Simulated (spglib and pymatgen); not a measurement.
Space group P2₁/c (No. 14); a = 10.4361 Å, b = 6.5596 Å, c = 10.4882 Å, α = 90.00°, β = 111.74°, γ = 90.00°

```json
[
 {"atom": "K", "site": "4e", "symmetry": "1", "x": "0.0674", "y": "0.8043", "z": "0.1999"},
 {"atom": "K", "site": "4e", "symmetry": "1", "x": "0.3365", "y": "0.1059", "z": "0.4148"},
 {"atom": "K", "site": "4e", "symmetry": "1", "x": "0.5581", "y": "0.0915", "z": "0.1961"},
 {"atom": "K", "site": "4e", "symmetry": "1", "x": "0.1353", "y": "0.3345", "z": "0.1109"},
 {"atom": "Ge", "site": "4e", "symmetry": "1", "x": "0.2581", "y": "0.8659", "z": "0.0079"},
 {"atom": "O", "site": "4e", "symmetry": "1", "x": "0.2761", "y": "0.0010", "z": "0.1603"},
 {"atom": "O", "site": "4e", "symmetry": "1", "x": "0.4213", "y": "0.7566", "z": "0.0340"},
 {"atom": "O", "site": "4e", "symmetry": "1", "x": "0.1994", "y": "0.4701", "z": "0.3615"},
 {"atom": "O", "site": "4e", "symmetry": "1", "x": "0.8653", "y": "0.3346", "z": "0.0220"}
]
```

Primitive lattice vectors (Å):
```
10.4361   0.0000   0.0000
 0.0000   6.5596   0.0000
-3.8850   0.0000   9.7421
```

Question: Compute the reciprocal basis b1, b2, b3 (a_i·b_j = 2π δ_ij).

Answer: rows in 1/Å:
```
0.6021  0.0000  0.2401
0.0000  0.9579  0.0000
0.0000  0.0000  0.6450
```

Zone volume 0.3719 Å⁻³.

Question: How many irreducible k-points remain of a Γ-centred 4×6×4 mesh, with time reversal?

Answer: 40 of 96.

Coordinates from mp-17015 of the Materials Project (computed, not measured). Analysis: spglib and pymatgen, 0.01 Å.
